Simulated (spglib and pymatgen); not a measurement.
Er(BRh)$_{4}$ in P4₂/nmc

Space group P4₂/nmc, origin choice 1 (No. 137); a = 5.336 Å, b = 5.336 Å, c = 7.445 Å, α = 90.00°, β = 90.00°, γ = 90.00°

| atom | site | symmetry | x | y | z |
|---|---|---|---|---|---|
| Er | 2a | -4m2 | 0.0000 | 0.0000 | 0.0000 |
| B | 8g | .m. | 0.3314 | 0.0000 | 0.3512 |
| Rh | 8g | .m. | 0.0000 | 0.2486 | 0.3544 |

All Er atoms are moved by 0.15 Å along [001], the rest is kept.

Problem. Give the symmetry of the changed crystal and its independent sites.

Solution. Tetragonal, point group 4mm (order 8, from 16), Pearson symbol tP18. Sites in one of the equivalent settings:

Space group P4₂mc (No. 105); a = 5.336 Å, b = 5.336 Å, c = 7.445 Å, α = 90.00°, β = 90.00°, γ = 90.00°

| atom | site | symmetry | x | y | z |
|---|---|---|---|---|---|
| Er | 2c | 2mm. | 0.0000 | 0.5000 | 0.0201 |
| B | 4d | .m. | 0.1686 | 0.0000 | 0.1488 |
| B | 4e | .m. | 0.3314 | 0.5000 | 0.3512 |
| Rh | 4d | .m. | 0.0000 | 0.2514 | 0.3544 |
| Rh | 4e | .m. | 0.5000 | 0.2486 | 0.1456 |

Structure: Materials Project mp-8408, relaxed with DFT. (spglib and pymatgen; tolerance 0.01 Å.)
